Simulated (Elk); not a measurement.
Input and output of a self-consistent single point for Hf (P-3m1, 2 atoms in the cell) (Elk).

Level of theory: Elk with PBE, all-electron FP-LAPW, Elk's shipped species files, default APW+lo basis.

```
Hf
1.0
    1.60298    -2.77643     0.00000
    1.60298     2.77643     0.00000
    0.00000     0.00000     5.07525
Hf
2
Direct
  0.33333   0.66667   0.25985
  0.66667   0.33333   0.75000
```

Reference input (self-consistent single point, DFT, PBE, all-electron FP-LAPW, Elk's shipped species files, default APW+lo basis): xctype = 20; swidth = 0.00367493 Ha; ngridk = 7 7 4; rmtscf = 0.99; maxscl = 100. This run's input differs from it in these lines:

```diff
@@ -10,3 +10,3 @@
 swidth
-  0.00367493
+  0.0110248
 
@@ -31,3 +31,3 @@
 ngridk
-  7 7 4
+  9 9 5
```

The program printed (abridged):

```
│ Self-consistent loop started │
│ Loop number : 1 │
 total energy                :     -30189.9131333
│ Loop number : 2 │
 total energy                :     -30190.3815802
RMS change in Kohn-Sham potential (target) :   0.1728500118     (  0.1000000000E-05)
Absolute change in total energy (target)   :   0.4684469267     (  0.1000000000E-03)
│ Loop number : 3 │
 total energy                :     -30190.9779196
RMS change in Kohn-Sham potential (target) :   0.1641729685     (  0.1000000000E-05)
Absolute change in total energy (target)   :   0.7134511443     (  0.1000000000E-03)
│ Loop number : 4 │
   [... lines left out ...]
Absolute change in total energy (target)   :   0.4302107372E-03 (  0.1000000000E-03)
│ Loop number : 15 │
 total energy                :     -30195.8977869
RMS change in Kohn-Sham potential (target) :   0.5702561813E-07 (  0.1000000000E-05)
Absolute change in total energy (target)   :   0.2121889629E-03 (  0.1000000000E-03)
│ Loop number : 16 │
 total energy                :     -30195.8977989
RMS change in Kohn-Sham potential (target) :   0.3072336953E-07 (  0.1000000000E-05)
Absolute change in total energy (target)   :   0.6512278560E-04 (  0.1000000000E-03)
Convergence targets achieved

│ Loop number : 17 │

Energies :
 Fermi                       :     0.317485354416
 total energy                :     -30195.8977954

Density of states at Fermi energy :    58.76212546
 (states/Hartree/unit cell)

Estimated indirect band gap :   0.9168681659E-03
 from k-point     41 to k-point     32
Estimated direct band gap   :   0.1424378878E-01
 at k-point     48

Charges :
 core                        :    92.00000000
 valence                     :    52.00000000
 interstitial                :    3.310558480
 muffin-tins (core leakage)
  species :    1 (Hf)
   atom    1                 :    70.34472076     (  0.4100136550E-06)
   atom    2                 :    70.34472076     (  0.4100136550E-06)
 total in muffin-tins        :    140.6894415
 total calculated charge     :    143.9922474
 total charge                :    144.0000000
 error                       :   0.7752638711E-02

│ Self-consistent loop stopped │
```

The run converged in 17 iterations. The count includes the last loop, which Elk runs after its targets are met. Against the reference run the free energy falls by 137 meV/atom.

The starting cell has typed, rounded lattice constants, without a prior relaxation at this level. Its lattice was rescaled by up to half a per cent. One atom was moved a little off its site on purpose. Spin-orbit coupling is off. Values depend on the basis (sphere radii, cutoffs, local orbitals), which need not be converged. The log's line on a gap gives a spacing of levels on this mesh, which the program prints for metals too.
